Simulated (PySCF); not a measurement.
Gas-phase reaction: 4 C3H6 (cyclic) = 6 CH3 + C6H6

Energies from PySCF, thermal terms from the rigid-rotor harmonic-oscillator model, ideal gas at 1 bar. The comparison is the NASA 1993 polynomial table, which mixes measured and estimated data. † marks an energy on the PBE0/def2-TZVP geometry and frequencies; other levels use their own. 6-31G* has spherical d functions here. Open shells (unrestricted): CH3 (multiplicity 2); the rest are closed-shell singlets. B3LYP is the form with VWN-RPA correlation.

B3LYP/6-31G* gives ΔH°(298 K) = 706.7 kJ.

### Question
What does ωB97M-V/def2-TZVP† give, and where does the table lie?

### Answer
ωB97M-V/def2-TZVP†: 776.8 kJ. Table: 751.1 kJ.
